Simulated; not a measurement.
Do energy and pressure agree? Two volumes of BaF2 (I4mm, 3 atoms in the cell)

```
BaF2
1.0
    0.00000     3.09070     3.09070
    3.09070     0.00000     3.09070
    3.09070     3.09070     0.00000
Ba F
1 2
Direct
  0.00809   0.00809   0.99191
  0.25000   0.25000   0.25000
  0.75000   0.75000   0.75000
```

Computed with PBE, PAW files (plane waves).

Settings: basis.ecutwfc = 1010 eV; kpoints.mp_grid.grid = 7 7 7; hamiltonian.xc = pbe; hamiltonian.pseudopotentials = {kind: paw} (the program's default PAW files); scf.occupations.method = fermi_dirac; scf.occupations.width = 0.01 eV. This cutoff ends a ladder whose last two steps agree within 1 meV/atom.

The second cell is the first with its lattice scaled by 0.98, at the same fractional positions.

The starting cell has typed, rounded lattice constants, without a prior relaxation at this level. Its lattice was rescaled by up to half a per cent. One atom was moved a little off its site on purpose. The program's pressure includes its estimate of the finite-basis (Pulay) stress.

| cell | volume (Å³/atom) | pressure (GPa) | F less the first cell's (meV/atom) |
|---|---|---|---|
| first | 19.6825 | 1.87 | 0.00 |
| second | 18.5250 | 6.23 | ? |

Estimate the energy of the second cell from the pressures, and the bulk modulus between the two volumes.

With P = −dF/dV, the trapezoid gives ΔF ≈ −(P₁ + P₂)/2 · ΔV = −(4.050 GPa) · (-1.1575 Å³) = 29.26 meV/atom (1 eV/Å³ = 160.22 GPa). The modulus at fixed fractional positions is B = −ΔP/Δln V = 72 GPa, a mean over the interval; zero pressure lies outside it, so this is not the modulus at equilibrium. P(V) is curved, so the trapezoid lies high by about |ΔV|³·B·(1 + B′)/(12·V̄²) = 0.79 meV/atom for an assumed B′ = 4, which leaves 28.47 meV/atom. The runs gave 28.39 meV/atom, a miss of 0.08 meV/atom. Cases were kept where this miss is small, so the page shows the method and is no test of it.

Left out of this page: 15 runs of the series outside the window shown, repeating another row's setting, or not comparable.

Keys are those of the program.
